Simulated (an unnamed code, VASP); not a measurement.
**Cross-check of SiSe between VASP and the unnamed code**

Aim: how closely do two programs agree when they are given the same cell, functional and k mesh? Of the first pair: The structure shown is the start of the unnamed-code relaxation below; VASP solves that cell, so the two are compared at the walk's first step.

Calculated with the unnamed code; plane waves, with VASP 6.6.1 beside it; PBE.

## 1. Starting point

The cell holds 4 atoms: 2 Se and 2 Si. Its edges and angles: a = 4.232 Å, b = 3.691 Å, c = 29.180 Å, α = 90.0°, β = 90.0°, γ = 90.0°. Vacuum lies along c. The height across the vacuum is the one that the program set for its solve, not the one typed.

## 2. The unnamed code: relaxation, PBE

The unnamed code runs on its default PAW (the set named soft_2) files.

The two programs are compared at the cell with which this relaxation starts, whose forces are those of its first step.

File input.yaml:

```yaml
crystal:
  lattice:
    - [4.232175, 0.0, 0.0]
    - [0.0, 3.691075, 0.0]
    - [0.0, 0.0, 18.78382]
  atoms:
    - { symbol: Se, position: [0.0, 0.0, 0.44338556] }
    - { symbol: Se, position: [0.5, 0.5, 0.55661444] }
    - { symbol: Si, position: [0.891, 0.0, 0.57160061] }
    - { symbol: Si, position: [0.391, 0.5, 0.42839939] }
  periodic: [true, true, false]
kpoints:
  mp_grid: { grid: [6, 7, 1] }
scf:
  occupations: { method: fermi_dirac, width: 0.05 }
hamiltonian:
  xc: pbe
  pseudopotentials: { kind: paw }
output:
  forces: true
  stress: true
relax:
  f_tol: 0.02
  max_steps: 50
  cell: {}
```

Run with:

```console
$ dft run input.yaml --threads 4 --pin off --max-ram 8192MiB --backend cpu --events-out ev --progress --plain --runs-dir out
```

Numbers of over 12 decimals in the logs are rounded to 6 here.

The log of the run:

```text
Warning: crystal.periodic: the lattice vector that does not repeat stood 0.000° off the slab's normal, 18.784 Å along it as the deck builds it. The run solves the slab on a vector along the normal, 29.180 Å long, with every atom where it was (on the deck's vector they left 16.09 Å outside them, and the widest stretch free of ions among them is 2.13 Å). A fractional position that the run reports is one of the run's ce [...]
crystal.periodic: the lattice vector that does not repeat stood 0.000° off the slab's normal, 18.784 Å along it as the deck builds it. The run solves the slab on a vector along the normal, 29.180 Å long, with every atom where it was (on the deck's vector they left 16.09 Å outside them, and the widest stretch free of ions among them is 2.13 Å). A fractional position that the run reports is one of the run's cell, which [...]
Engine: dft, aarch64-unknown-linux-gnu
Pseudopotentials: kind: paw
Pseudopotential: Se, paw, valence charge 16, recommended cutoff 420 eV (normal), Se.paw
Pseudopotential: Si, paw, valence charge 4, recommended cutoff 420 eV (normal), Si.paw
Functional definition: PBE
  parameter kappa = 0.804
  parameter beta = 0.066725
  exchange = pbe_x(kappa = kappa, mu = beta*pi^2/3)
  correlation = pbe_c(beta = beta)
Crystal: 4 atoms, lattice volume = 455.825 Å³
Basis set: ecut = 420 eV, 8903 PW (Γ), exchange–correlation on 60×50×400 points (8 copies of the dense FFT grid, shifted against one another)
Bands: 24, of which v1, the nominal top of the filled ones, is band 20 counted from 1 (19 counted from 0)
Symmetry: 4 space group operations
Space group: Pmn21 (ITA 31), of the structure as read, at distance tolerance 7.7e-5 Å
k-points: 16 of 42 (time reversal used)
Non-local potential: Se, projectors of the file, l = 0: 2, l = 1: 2, l = 2: 3, l = 3: 1
Non-local potential: Si, projectors of the file, l = 0: 2, l = 1: 2, l = 2: 2
PAW form: soft (Blöchl's): semilocal exchange-correlation on the pseudo side does not see the compensation charge
PAW one-centre angular grid: Se, 590 points (default); XC on 64 Gauss nodes
PAW one-centre angular grid: Si, 110 points (default); XC on 64 Gauss nodes
Initial density: superposition of atomic densities (neutral atoms: chi_scale 0, normalization atom), corrected by the library's trained network
Initial wavefunctions: pseudopotential atomic-orbital guess
Functional: x = pbe(κ = 0.804, μ = 0.219515), c = pbe(β = 0.066725)
SCF iter   1: F=—  HF=-12209.388187 eV  |F-HF|=—  |Δ(HF+E_count)|=         —  Δρ=1.11e-3  dr2=1.22e-2  ethr=1.77e-3  ⟨swp⟩=11.4  Hψ=2538  notcnv=0
preconditioner: auto → Resta (q_TF=auto, 1.819 Å⁻¹)  ε∞=1.8  [insulator: Δε(μ)=0.791 eV  Ē_g=8.537 eV  σ=0.050 eV  W_gap=1.00  n_scr=44 (ndim 8)  ℏωp=7.8 eV  f_vac=0.766  D(μ)=0.00/eV (n_scr^D=0)  ε∞_Penn≈1.8  vacuum switching on, ρ_ref=5.3e-3 e/Å³]
[...]
Crystal: 4 atoms, lattice volume = 479.496 Å³
Basis set: ecut = 420 eV, 9407 PW (Γ), exchange–correlation on 60×50×400 points (8 copies of the dense FFT grid, shifted against one another)
iter 1 solved again at ethr=1.69e-6 eV; its pass at ethr=3.10e-3 eV (dr2=6.78e-4 eV) is discarded
SCF iter   1: F=—  HF=-12209.501839 eV  |F-HF|=—  |Δ(HF+E_count)|=         —  Δρ=4.22e-4  dr2=6.48e-4  ethr=1.69e-6  ⟨swp⟩=3.2  Hψ=2681  notcnv=0
preconditioner: auto → Resta (q_TF=auto, 1.803 Å⁻¹)  ε∞=1.8  [insulator: Δε(μ)=0.858 eV  Ē_g=8.417 eV  σ=0.050 eV  W_gap=1.00  n_scr=52 (ndim 8)  ℏωp=7.6 eV  f_vac=0.769  D(μ)=0.00/eV (n_scr^D=0)  ε∞_Penn≈1.8  vacuum switching on, ρ_ref=5.1e-3 e/Å³]
SCF iter   2: F=—  HF=-12209.501739 eV  |F-HF|=—  |Δ(HF+E_count)|=   1.01e-4  Δρ=2.10e-4  dr2=1.59e-4  ethr=1.62e-6  ⟨swp⟩=1.1  Hψ=386  notcnv=0
SCF iter   3: F=—  HF=-12209.501605 eV  |F-HF|=—  |Δ(HF+E_count)|=   1.34e-4  Δρ=1.91e-5  dr2=1.44e-6  ethr=3.96e-7  ⟨swp⟩=2.6  Hψ=598  notcnv=0
SCF iter   4: F=-12209.501605 eV  HF=-12209.501605 eV  |F-HF|=9.56e-8  |Δ(HF+E_count)|=   3.77e-7  Δρ=7.90e-6  dr2=2.83e-7  ethr=8.27e-10  ⟨swp⟩=7.1  Hψ=1953  notcnv=0
SCF 5 converged in 4 iterations: F = -12209.501605 eV  dr2 = 2.83e-7
relax step   5: F+E_penalty+E_count = -12209.50160480 eV  Δ(F+E_penalty+E_count) = -1.677e-3 eV  max|allowed force component| = 1.118e-2 eV/Å  Δτ_max = 0.0177 Å  P = -0.067 N/m  Ω = 479.496 Å³  energy of the carried Pulay correction = -3.368e-4 eV  fix = [c, alpha, beta]  reactions: c +0.000 N/m  (4 SCF iters, dr2 threshold 3.31e-7 eV, accepted)
[...]
relax step   6: F+E_penalty+E_count = -12209.50174946 eV  Δ(F+E_penalty+E_count) = -1.447e-4 eV  max|allowed force component| = 1.525e-2 eV/Å  Δτ_max = 0.0062 Å  P = +0.031 N/m  Ω = 478.372 Å³  energy of the carried Pulay correction = -3.212e-4 eV  fix = [c, alpha, beta]  reactions: c +0.000 N/m  (5 SCF iters, dr2 threshold 1.74e-8 eV, accepted)
[...]
relax step   7: F+E_penalty+E_count = -12209.50180621 eV  Δ(F+E_penalty+E_count) = -5.675e-5 eV  max|allowed force component| = 1.829e-3 eV/Å  Δτ_max = 0.0019 Å  P = -0.001 N/m  Ω = 478.367 Å³  energy of the carried Pulay correction = -3.212e-4 eV  fix = [c, alpha, beta]  reactions: c +0.000 N/m  (5 SCF iters, dr2 threshold 4.17e-9 eV, accepted)
[...]
relax step   8: F+E_penalty+E_count = -12209.50220725 eV  Δ(F+E_penalty+E_count) = -4.010e-4 eV  max|allowed force component| = 1.861e-3 eV/Å  Δτ_max = 0.0000 Å  P = +0.002 N/m  Ω = 478.367 Å³  fix = [c, alpha, beta]  reactions: c +0.000 N/m  stress off target by 4.36e-3 N/m on what of the cell is left free  SCF on the basis re-selected at this cell (its energy is not comparable with the rows above)  (7 SCF iters)
basis re-selected at this cell: Δ(F+E_penalty+E_count) = -4.010e-4 eV, ΔP = +0.003 N/m vs the last step (what re-selecting the basis moved, of the pressure what is left beyond the Pulay correction that the steps carried, after the strain that the cell walked since its last selection, with what the two solves' SCF thresholds leave and, on support functions, any second-order correction that the steps lacked; it is no m [...]
SCF converged after 7 iterations
Free energy (F): -12209.502207 eV
Harris-Foulkes:  -12209.502207 eV  (|F-HF|=4.29e-10)
Internal energy: -12209.502186 eV  (E = F + TS)
E sigma→0 (E₀):  -12209.502196 eV
Entropy (-TS):   -0.000022 eV (-0.005 meV/atom)
Fermi energy:    -4.093493 eV
--- Per-component energies (eV) ---
  E_band       = -1260.781689
  E_kinetic    = 310.540823
  E_local      = -56586.846167  (includes V_loc(G=0)·N_el)
  E_nonlocal   = -1137.676935
  E_hartree    = 28003.089282
  E_xc         = -316.757269
  E_vxc        = -286.702471  (∫ρ·V_xc dr)
  E_paw        = -4846.718297  (= ΣΔE_a)
  E_vpaw       = 433.725757  (= ΣTr[D̂ρ^β])
  E_aug_tail   = -0.001186  (compensation charges beyond the density's cutoff)
  E_ewald      = 22364.867564
  E_smearing   = -0.000022  (= −TS)
  E_closure    = 0.000000  (closes the sum)
  Σ components = -12209.502207   (vs F -12209.502207, Δ=0.00e0)
--- Forces (eV/Å), atoms counted from 1 ---
  atom   1  Se     0.00129190    -0.00000000     0.00186073
  atom   2  Se     0.00129190    -0.00000000    -0.00186073
  atom   3  Si    -0.00129185     0.00000000    -0.00107413
  atom   4  Si    -0.00129185     0.00000000     0.00107413
  max |Σ_I F_I| component: 9.67e-8 eV/Å
--- 2D stress c σ (N/m, compression-positive) ---
        0.004356      -0.000000       0.000000
       -0.000000      -0.000543      -0.000000
        0.000000       0.000000       0.000000
  P = ½ c Tr σ = 0.0019 N/m
--- Relaxed structure (7 steps of the walk, 7 accepted, 1 SCFs on fresh bases) ---
  F+E_penalty+E_count = -12209.50220725 eV   max|allowed force component| = 1.861e-3 eV/Å   (the final SCF, on the basis selected at the relaxed cell)
  cell:  # Å, volume = 478.3672 Å³
    - [4.384192, 0.0, 0.0]
    - [0.0, 3.739302, 0.0]
    - [0.0, 0.0, 29.179732]
  atoms:
    - { symbol: Se, position: [0.00187656, 0, 0.280240] }
    - { symbol: Se, position: [0.501877, 0.5, 0.363488] }
    - { symbol: Si, position: [0.889123, 0, 0.362511] }
    - { symbol: Si, position: [0.389123, 0.5, 0.281218] }
```

Wall time 26 s (4 threads of Arm Neoverse V2, shared host); peak memory 0.71 GiB.

Reading the cycles: dr2 is the Hartree energy of the density residual (eV), the measure of convergence; HF is the Harris–Foulkes estimate of the energy, which meets the free energy F at convergence.

## 3. VASP: single point, PBE, start cell, pair 1

The same cell, functional, mesh and smearing now go to VASP, with its own data sets.

Lines of VASP's logs that name or quote its potential files are left out.

File INCAR:

```
SYSTEM = SiSe
PREC = Accurate
ENCUT = 400
EDIFF = 1E-06
NELM = 120
ISMEAR = -1
SIGMA = 0.05
LREAL = .FALSE.
ALGO = Normal
GGA = PE
NBANDS = 16
LORBIT = 11
LWAVE = .FALSE.
LCHARG = .FALSE.
ISIF = 2
LDIPOL = .TRUE.
IDIPOL = 3
DIPOL = 0.5 0.5 0.322
LVHAR = .TRUE.
LASPH = .TRUE.
GGA_COMPAT = .FALSE.
EFERMI = MIDGAP
NELMDL = -8
KPAR = 2
```

File POSCAR:

```
SiSe
1.0
    4.2321750000      0.0000000000      0.0000000000
    0.0000000000      3.6910750000      0.0000000000
    0.0000000000      0.0000000000     29.1797320000
Se Si
2 2
Direct
    0.0000000000      0.0000000000      0.2854198592
    0.4999998819      0.5000001355      0.3583084656
    0.8910000177      0.0000000000      0.3679555042
    0.3909998996      0.5000001355      0.2757728207
```

File KPOINTS:

```
Automatic mesh
0
Gamma
6 7 1
0 0 0
```

Potentials, in the order of the species: Se and Si (PBE family, release 64).

Run with:

```console
$ mpirun -np 2 vasp_std
```

The log of the run:

```text
[banner, memory and clock lines left out]
running    2 mpi-ranks, on    1 nodes
 distrk:  each k-point on    1 cores,    2 groups
 distr:  one band on    1 cores,    1 groups

 POSCAR found type information on POSCAR SeSi
 POSCAR found :  2 types and       4 ions
 LDA part: xc-table for (Slater+PW92), standard interpolation
 POSCAR, INCAR and KPOINTS ok, starting setup
 FFT: planning ... GRIDC
 FFT: planning ... GRID_SOFT
 FFT: planning ... GRID
 WAVECAR not read
 entering main loop
       N       E                     dE             d eps       ncg     rms          rms(c)
DAV:   1     0.130718776016E+03    0.13072E+03   -0.50943E+03   512   0.678E+02
DAV:   2     0.865271119824E+00   -0.12985E+03   -0.12243E+03   784   0.136E+02
DAV:   3    -0.170443969532E+02   -0.17910E+02   -0.17721E+02   728   0.617E+01
DAV:   4    -0.175784595257E+02   -0.53406E+00   -0.53294E+00   672   0.131E+01
DAV:   5    -0.175896306206E+02   -0.11171E-01   -0.11161E-01   688   0.180E+00
DAV:   6    -0.175900889611E+02   -0.45834E-03   -0.45833E-03   736   0.380E-01
DAV:   7    -0.175901041972E+02   -0.15236E-04   -0.15236E-04   744   0.576E-02
DAV:   8    -0.175901048591E+02   -0.66184E-06   -0.66198E-06   632   0.102E-02    0.603E+00
DAV:   9    -0.174971017342E+02    0.93003E-01   -0.13129E-01   672   0.169E+00    0.372E+00
DAV:  10    -0.174664331625E+02    0.30669E-01   -0.92547E-02   696   0.155E+00    0.301E-01
DAV:  11    -0.174637646141E+02    0.26685E-02   -0.64291E-03   712   0.445E-01    0.159E-01
DAV:  12    -0.174621688972E+02    0.15957E-02   -0.25389E-03   712   0.236E-01    0.681E-02
DAV:  13    -0.174619984705E+02    0.17043E-03   -0.17896E-04   736   0.647E-02    0.365E-02
DAV:  14    -0.174616237386E+02    0.37473E-03   -0.52179E-04   672   0.846E-02    0.158E-02
[...]
DAV:  18    -0.174624539980E+02   -0.11567E-03   -0.38021E-06   608   0.765E-03    0.175E-03
DAV:  19    -0.174624788148E+02   -0.24817E-04   -0.24346E-06   600   0.511E-03    0.148E-03
DAV:  20    -0.174625140993E+02   -0.35284E-04   -0.18740E-06   512   0.407E-03    0.516E-04
DAV:  21    -0.174625253786E+02   -0.11279E-04   -0.33961E-07   536   0.171E-03    0.382E-04
DAV:  22    -0.174625419703E+02   -0.16592E-04   -0.10916E-06   488   0.248E-03    0.200E-04
DAV:  23    -0.174625436377E+02   -0.16675E-05   -0.35524E-08   584   0.684E-04    0.134E-04
DAV:  24    -0.174625462762E+02   -0.26385E-05   -0.60404E-08   512   0.654E-04    0.634E-05
DAV:  25    -0.174625465635E+02   -0.28723E-06   -0.32078E-09   464   0.234E-04
   1 F= -.17462547E+02 E0= -.17462526E+02  d E =-.411238E-04
```

(Part 1 of 2 ends here.)

[Lines on the potential files, build, host, timing and source positions are cut from VASP's logs without a mark.]

[Logs are printed without paths, hosts, clocks, repeated set-up lines and the standing remarks that a program may print on its own settings, such as how far it seeks lower states.]

[Hosts, paths, dates, database ids (printed as entryN), source tags and the programs' standing remarks are cut or masked in the printed files.]

[VASP runs that did not converge can be left out without a line of their own.]
